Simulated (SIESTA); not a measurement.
Band structure of Y₃GaC (P1, 5 atoms in the cell).

```
Y3GaC
1.0
    4.85429     0.00000     0.00000
    0.00000     4.85429     0.00000
    0.00000     0.00000     4.85429
Y Ga C
3 1 1
Direct
  0.50274   0.00490   0.49790
  0.98793   0.48695   0.48296
  0.49018   0.51119   0.99432
  0.00719   0.98888   0.01036
  0.51197   0.50809   0.51446
```

Method: SIESTA with GGA PBEsol, numerical atomic orbitals DZP, PseudoDojo PBEsol standard norm-conserving potentials (rewritten from UPF to PSML).

Settings: XC.functional = GGA; XC.authors = PBEsol; potentials = PseudoDojo PBEsol standard; PAO.BasisSize = DZP; PAO.EnergyShift = 0.005 Ry; MeshCutoff = 350 Ry; kgrid.MonkhorstPack = 4 4 4; OccupationFunction = FD; ElectronicTemperature = 1160.45 K; MaxSCFIterations = 150; SCF.Mixer.Method = Broyden; SCF.Mixer.Weight = 0.2; SCF.Mixer.History = 6; SCF.DM.Tolerance = 1.0E-05.

The starting cell comes from a database of computed structures (which also holds hypothetical and non-ambient phases and stackings), without a prior relaxation at this level. Its atoms were displaced at random from the sites of space group no. 221. Values carry the incompleteness of an atom-centred basis.

Question: Predict the gap along the standard path and the places of the band edges.

Answer: The gap along the path is 0.05 eV, from a point between Γ and R to Γ; the smallest direct gap on it is 0.08 eV.

Levels in eV from the top of the valence band on the path, bands 22 to 26:
```csv
point,22,23,24,25,26
Γ,-0.42,-0.40,-0.30,-0.05,0.05
X,-1.02,-0.86,-0.33,-0.30,0.50
M,-1.44,-1.10,-1.07,-0.58,1.69
R,-3.42,-0.25,-0.23,-0.22,1.50
```

Higher empty bands are left out: an atom-centred basis made for the valence describes them poorly.
